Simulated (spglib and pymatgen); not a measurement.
# Pr2Mn3Cu9As7 in P-6

Space group P-6 (No. 174); a = 9.9273 Å, b = 9.9273 Å, c = 4.0074 Å, α = 90.00°, β = 90.00°, γ = 120.00°

| atom | site | symmetry | x | y | z |
|---|---|---|---|---|---|
| Pr | 1a | -6.. | 0.0000 | 0.0000 | 0.0000 |
| Pr | 1f | -6.. | 0.6667 | 0.3333 | 0.5000 |
| Mn | 3k | m.. | 0.1126 | 0.5697 | 0.5000 |
| Cu | 3j | m.. | 0.3808 | 0.2912 | 0.0000 |
| Cu | 3j | m.. | 0.1710 | 0.3839 | 0.0000 |
| Cu | 3k | m.. | 0.2899 | 0.0475 | 0.5000 |
| As | 3j | m.. | 0.4557 | 0.0834 | 0.0000 |
| As | 3k | m.. | 0.2140 | 0.2535 | 0.5000 |
| As | 1c | -6.. | 0.3333 | 0.6667 | 0.0000 |

Problem. Describe the stacking of atomic layers parallel to (001) and the surface mesh of an ideal cut.

Solution. Surface mesh 9.927 Å × 9.927 Å, angle 120.0°, area 85.35 Å². The stacking repeats (up to a lateral shift) every 4.007 Å. Layers (atoms within 0.1 Å grouped), per mesh:

```tsv
layer	height (Å)	atoms	gap to next (Å)
1	0.00	As3 Cu3 Mn3 Pr	2.00
2	2.00	As4 Cu6 Pr	2.00
```

Structure: Materials Project mp-1191920, relaxed with DFT. By spglib and pymatgen, symprec 0.01 Å.
